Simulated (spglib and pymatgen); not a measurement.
Simulated powder pattern, Fe Kα, λ = 1.93735 Å (kinematic, ideal powder, no thermal factors, no anomalous dispersion; the 14 strongest lines at most, above 1 %, up to 2θ = 90°):

```
2θ (°)  I/Imax (%)
------  ----------
13.28           79
35.22           13
36.72          100
41.88           78
44.76           26
48.09           17
55.09           12
57.15           37
57.95           19
67.76           13
69.91           12
80.73           24
83.41           17
86.01           13
```

### Question
Pick the candidate that matches the pattern.
(A) K(CuSe)2, I4/mmm (No. 139), a = b = 3.9342 Å, c = 13.8282 Å, α = β = γ = 90.00°
(B) K(Nb3Se4)2, P-3 (No. 147), a = b = 10.1836 Å, c = 3.5207 Å, α = β = 90.00°, γ = 120.00°
(C) KCeSe4, P4/nbm, origin choice 1 (No. 125), a = b = 6.4044 Å, c = 8.3788 Å, α = β = γ = 90.00°
(D) K(CoSe)2, I4/mmm (No. 139), a = b = 3.8976 Å, c = 13.3405 Å, α = β = γ = 90.00°

### Answer
C, KCeSe4, P4/nbm, origin choice 1 (No. 125), a = b = 6.4044 Å, c = 8.3788 Å, α = β = γ = 90.00°

Other candidates: K(CuSe)2, DFT-relaxed, Materials Project mp-567657; K(Nb3Se4)2, DFT-relaxed, Materials Project mp-1223754; K(CoSe)2, DFT-relaxed, Materials Project mp-4668.

Structure: Materials Project mp-22395, relaxed with DFT. Worked out with spglib and pymatgen to 0.01 Å.
